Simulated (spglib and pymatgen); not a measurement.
PrSi$_{2}$Ir$_{3}$: one structure

Space group Imma (No. 74); a = 7.201 Å, b = 9.789 Å, c = 5.629 Å, α = β = γ = 90.00°

| atom | site | symmetry | x | y | z |
|---|---|---|---|---|---|
| Pr | 4e | mm2 | 0.0000 | 0.2500 | 0.2784 |
| Si | 8h | m.. | 0.0000 | 0.5790 | 0.2024 |
| Ir | 4d | .2/m. | 0.2500 | 0.2500 | 0.7500 |
| Ir | 8f | 2.. | 0.2798 | 0.0000 | 0.0000 |

Task: List the spots of the zero-order Laue zone for the beam along [100].

Result: one of each Friedel pair, out to 0.61 1/Å (kinematic intensities, thin crystal, no double diffraction; above 0.5 % of the strongest):

```tsv
hkl	g (1/Å)	d (Å)	I (%)
020	0.204	4.895	1.9
011	0.205	4.880	1.3
0 1 -1	0.205	4.880	1.3
031	0.354	2.823	4.4
0 3 -1	0.354	2.823	4.4
002	0.355	2.814	2.8
040	0.409	2.447	100
022	0.410	2.440	94
0 2 -2	0.410	2.440	94
051	0.541	1.849	1.0
0 5 -1	0.541	1.849	1.0
042	0.541	1.847	0.5
0 4 -2	0.541	1.847	0.5
013	0.543	1.843	0.7
0 1 -3	0.543	1.843	0.7
060	0.613	1.632	1.0
```

Coordinates from mp-1209310 of the Materials Project (computed, not measured). (spglib and pymatgen; tolerance 0.01 Å.)
